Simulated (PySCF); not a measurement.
SMILES C[SiH](C)[SiH2][Si](F)(F)F (C2H9F3Si3), singlet, GFN2-xTB optimised geometry.

```
17

Si     0.14     2.54    -1.62
F      0.12     4.13    -1.54
F     -0.40     2.29    -3.10
F      1.70     2.26    -1.81
Si    -0.82     1.25     0.00
Si    -0.03    -0.95     0.00
C     -0.65    -1.86     1.55
C      1.88    -0.95     0.00
H     -0.60     1.95     1.28
H     -2.28     1.35    -0.19
H     -0.49    -1.70    -1.18
H     -0.32    -1.37     2.46
H     -1.74    -1.90     1.57
H     -0.29    -2.88     1.58
H      2.28    -1.95    -0.04
H      2.27    -0.41    -0.86
H      2.27    -0.47     0.89
```

Density from PBE0/def2-SVP in PySCF at that geometry.

Minimum of the electron density along straight lines between bonded atoms, close to the bond critical point (lines longer than 1.1 times the sum of covalent radii, or with two minima, are not listed):

```
bond     length / Å  ρ at the minimum / e bohr⁻³  ∇²ρ there / e bohr⁻⁵  position (fraction from the first atom)
-------  ----------  ---------------------------  --------------------  ---------------------------------------
Si1–F2        1.593                        0.124                  1.18                                     0.42
Si1–F3        1.595                        0.124                  1.17                                     0.42
Si1–F4        1.597                        0.123                  1.15                                     0.42
Si6–C7        1.905                        0.110                  0.31                                     0.38
Si6–C8        1.905                        0.110                  0.30                                     0.38
Si5–H9        1.476                        0.113                  0.30                                     0.49
Si5–H10       1.474                        0.114                  0.31                                     0.49
Si6–H11       1.478                        0.115                  0.30                                     0.49
C7–H12        1.086                        0.272                 -0.98                                     0.63
C7–H13        1.086                        0.272                 -0.98                                     0.63
C7–H14        1.086                        0.272                 -0.98                                     0.63
C8–H15        1.086                        0.271                 -0.97                                     0.63
C8–H16        1.086                        0.273                 -0.99                                     0.63
C8–H17        1.087                        0.271                 -0.97                                     0.62
```
